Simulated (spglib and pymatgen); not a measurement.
Film: BaCuSn2, Cmcm (No. 63), a = 4.8584 Å, b = 19.4306 Å, c = 4.6736 Å, α = β = γ = 90.00°.

Substrate: Cu, Fm-3m (No. 225), a = b = c = 3.5774 Å, α = β = γ = 90.00°; face (001).

Question: How well do low-index faces of BaCuSn2 match Cu (001)? Give a small common cell within about 3 % in length and 1 % in angle.

Answer: This is not unique; one that fits is lattice matching after Zur and McGill, cells up to 250 Å², about 3 % in length and 1 % in angle, strain as put on the film; geometry alone, chemistry at the interface ignored.

```json
[
 {"film face": "(100)", "film meshes": "none", "substrate meshes": "–", "area (Å²)": "–", "side 1 (Å)": "–", "side 2 (Å)": "–", "angle (°)": "–", "strain 1 (%)": "–", "strain 2 (%)": "–"},
 {"film face": "(010)", "film meshes": "9", "substrate meshes": "32", "area (Å²)": "204.8", "side 1 (Å)": "10.43", "side 2 (Å)": "20.24", "angle (°)": "76.0", "strain 1 (%)": "-1.0", "strain 2 (%)": "+1.2"},
 {"film face": "(001)", "film meshes": "none", "substrate meshes": "–", "area (Å²)": "–", "side 1 (Å)": "–", "side 2 (Å)": "–", "angle (°)": "–", "strain 1 (%)": "–", "strain 2 (%)": "–"},
 {"film face": "(110)", "film meshes": "5", "substrate meshes": "36", "area (Å²)": "230.4", "side 1 (Å)": "10.12", "side 2 (Å)": "22.77", "angle (°)": "90.0", "strain 1 (%)": "+1.0", "strain 2 (%)": "-2.6"}
]
```

Cu: The structure is the DFT-relaxed one (GGA, GGA+U or r2SCAN) of Materials Project entry mp-30.

Coordinates from mp-5792 of the Materials Project (computed, not measured). Analysis: spglib and pymatgen, 0.01 Å.
